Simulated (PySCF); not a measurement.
Mg₄, SMILES [Mg]12[Mg]3[Mg]2[Mg]31 (connectivity only; charge and spin as stated), neutral, multiplicity 1.

Coordinates come from a PBE0-D3(BJ)/def2-TZVP optimisation.

Two levels are set side by side: PBE/def2-TZVPD (PySCF) and HF/def2-TZVPD (PySCF). Same geometry, gas phase. Differences are taken from unrounded values.

```json
[
 {"quantity": "orbital gap (eV)", "PBE": "2.00"},
 {"quantity": "highest occupied level (eV)", "PBE": "-4.47"},
 {"quantity": "lowest empty level (eV)", "PBE": "-2.47"},
 {"quantity": "mean polarisability (bohr³)", "PBE": "287.0"}
]
```

Task: These are the PBE values. What does HF give? (An estimate is asked for; the answer gives what the named calculation found.)

Result: 
```json
[
 {"quantity": "orbital gap (eV)", "HF": "6.12", "PBE minus HF": "-4.12"},
 {"quantity": "highest occupied level (eV)", "HF": "-6.12", "PBE minus HF": "1.65"},
 {"quantity": "lowest empty level (eV)", "HF": "0.01", "PBE minus HF": "-2.47"},
 {"quantity": "mean polarisability (bohr³)", "HF": "322.2", "PBE minus HF": "-35.2"}
]
```

Without exact exchange PBE keeps part of each electron's self-repulsion, which lifts occupied levels and narrows the gap. Differences between two approximate levels are no errors against the true value.

Rough cost on one machine, each run with all the roots and properties that it gave: HF against PBE about 1/3.
